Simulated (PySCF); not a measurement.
B(AsH2)(H)(OMe) (CH₆AsBO), SMILES COB[AsH2]. Coordinates come from a B3LYP-D3(BJ)/def2-SVP optimisation. The structure was generated by enumeration, and PubChem lists no compound with its InChIKey, so it may never have been made. The values are those of a single conformer.

**Question.** Give the equilibrium geometry at B3LYP-D3(BJ)/def2-SVP (PySCF confirms it by a frequency run) as Cartesian coordinates in Å. (An estimate is asked for; the answer gives what the named calculation found.)

**Answer.** This is not unique; one that fits is 
```xyz
10

B      0.4073     0.4736    -0.6092
As    -0.1938    -0.0412     1.2785
H     -1.6018    -0.4791     0.8850
H     -0.6124     1.3771     1.6581
H      1.1463     1.4223    -0.7756
O      0.0641    -0.3122    -1.6395
C      0.5094    -0.1066    -2.9702
H      1.0582    -0.9997    -3.3074
H     -0.3655     0.0331    -3.6239
H      1.1663     0.7758    -3.0440
```
